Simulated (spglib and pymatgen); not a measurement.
Space group Cmcm (No. 63); a = 6.5583 Å, b = 14.3922 Å, c = 6.1703 Å, α = β = γ = 90.00°

| atom | site | symmetry | x | y | z |
|---|---|---|---|---|---|
| Rb | 4c | m2m | 0.0000 | 0.2109 | 0.7500 |
| Rb | 4c | m2m | 0.0000 | 0.4203 | 0.2500 |
| P | 8g | ..m | 0.1657 | 0.1036 | 0.2500 |
| Pt | 4a | 2/m.. | 0.0000 | 0.0000 | 0.0000 |

Task: List all atoms of the conventional cell.

Result: 20 atoms, in fractional coordinates:

| atom | x | y | z |
|---|---|---|---|
| Rb | 0.0000 | 0.2109 | 0.7500 |
| Rb | 0.0000 | 0.7891 | 0.2500 |
| Rb | 0.5000 | 0.2891 | 0.2500 |
| Rb | 0.5000 | 0.7109 | 0.7500 |
| Rb | 0.0000 | 0.4203 | 0.2500 |
| Rb | 0.0000 | 0.5797 | 0.7500 |
| Rb | 0.5000 | 0.0797 | 0.7500 |
| Rb | 0.5000 | 0.9203 | 0.2500 |
| P | 0.1657 | 0.1036 | 0.2500 |
| P | 0.1657 | 0.8964 | 0.7500 |
| P | 0.3343 | 0.3964 | 0.7500 |
| P | 0.3343 | 0.6036 | 0.2500 |
| P | 0.6657 | 0.3964 | 0.7500 |
| P | 0.6657 | 0.6036 | 0.2500 |
| P | 0.8343 | 0.1036 | 0.2500 |
| P | 0.8343 | 0.8964 | 0.7500 |
| Pt | 0.0000 | 0.0000 | 0.0000 |
| Pt | 0.0000 | 0.0000 | 0.5000 |
| Pt | 0.5000 | 0.5000 | 0.0000 |
| Pt | 0.5000 | 0.5000 | 0.5000 |

The structure is the DFT-relaxed one (GGA, GGA+U or r2SCAN) of Materials Project entry mp-1205641. (spglib and pymatgen; tolerance 0.01 Å.)
